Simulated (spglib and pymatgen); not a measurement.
# RbPbF3: a form to analyse

Given:

```yaml
crystal:
  lattice:
    - [4.86172, 0.00000, 0.00000]
    - [0.00000, 4.86172, 0.00000]
    - [0.00000, 0.00000, 4.86172]
  atoms:
    - { symbol: Rb, position: [0.00000, 0.00000, 0.00000] }
    - { symbol: Pb, position: [0.50000, 0.50000, 0.50000] }
    - { symbol: F, position: [0.00000, 0.50000, 0.50000] }
    - { symbol: F, position: [0.50000, 0.00000, 0.50000] }
    - { symbol: F, position: [0.50000, 0.50000, 0.00000] }
```

Reduce this cell to its standard setting and name the space group.

Cubic, point group m-3m, Pearson symbol cP5, cubic perovskite structure; the primitive cell holds 5 atoms. Sites, in one of the equivalent choices of origin:

Space group Pm-3m (No. 221); a = b = c = 4.8617 Å, α = β = γ = 90.00°

| atom | site | symmetry | x | y | z |
|---|---|---|---|---|---|
| Rb | 1a | m-3m | 0.0000 | 0.0000 | 0.0000 |
| Pb | 1b | m-3m | 0.5000 | 0.5000 | 0.5000 |
| F | 3c | 4/mm.m | 0.0000 | 0.5000 | 0.5000 |

Structure: Materials Project mp-21043, relaxed with DFT. Analysis: spglib and pymatgen, 0.01 Å.
